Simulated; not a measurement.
Input:

Input for the program:
```yaml
crystal:
  periodic: [false, false, false]
  atoms:
    - {symbol: Ta, position_ang: [0.00000000, 0.00000000, 0.00000000]}
    - {symbol: H, position_ang: [1.25962295, -0.25206826, 1.16703599]}
    - {symbol: H, position_ang: [-1.24330471, 0.99115504, 0.69567699]}
    - {symbol: H, position_ang: [-0.67284907, -1.53082799, -0.46475929]}
    - {symbol: H, position_ang: [0.65653083, 0.79174121, -1.39795369]}
basis:
  gaussian:
    orbitals: def2-TZVP
hamiltonian:
  xc: b3lyp
  dispersion: d3bj
total_charge: 1
phonons: {temperatures: {t_min: 298.15, t_max: 298.15, t_step: 100}}
```

Problem. What final total energy does it print?

Solution. -59.03940 Eh (B3LYP-D3(BJ)/def2-TZVP). The basis has 64 functions.

The spin state was set by rule; other spins were not relaxed.
